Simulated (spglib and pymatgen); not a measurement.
Space group P4/nmm, origin choice 1 (No. 129); a = 5.631 Å, b = 5.631 Å, c = 7.850 Å, α = 90.00°, β = 90.00°, γ = 90.00°

| atom | site | symmetry | x | y | z |
|---|---|---|---|---|---|
| Ba | 2a | -4m2 | 0.0000 | 0.0000 | 0.0000 |
| Tb | 2b | -4m2 | 0.5000 | 0.5000 | 0.5000 |
| Mn | 2c | 4mm | 0.0000 | 0.5000 | 0.2566 |
| Mn | 2c | 4mm | 0.5000 | 0.0000 | 0.2747 |
| O | 8j | ..m | 0.2565 | 0.2435 | 0.3202 |
| O | 2c | 4mm | 0.5000 | 0.0000 | 0.0069 |

In the conventional cell, repeated periodically, the Tb atom at (0.5000, 0.5000, 0.5000) of the first cell is replaced by Sc; no atom relaxes.

### Question
What space group results, and how do the sites split?

### Answer
Tetragonal, point group -42m (order 8, from 16), Pearson symbol tP18. Sites in one of the equivalent settings:

Space group P-4m2 (No. 115); a = 5.631 Å, b = 5.631 Å, c = 7.850 Å, α = 90.00°, β = 90.00°, γ = 90.00°

```tsv
atom	site	symmetry	x	y	z
Ba	1a	-4m2	0.0000	0.0000	0.0000
Ba	1b	-4m2	0.5000	0.5000	0.0000
Tb	1d	-4m2	0.0000	0.0000	0.5000
Sc	1c	-4m2	0.5000	0.5000	0.5000
Mn	2g	2mm.	0.0000	0.5000	0.2566
Mn	2g	2mm.	0.5000	0.0000	0.2747
O	8l	1	0.2565	0.2435	0.3202
O	2g	2mm.	0.5000	0.0000	0.0069
```

Structure: Materials Project mp-1106241, relaxed with DFT. By spglib and pymatgen, symprec 0.01 Å.
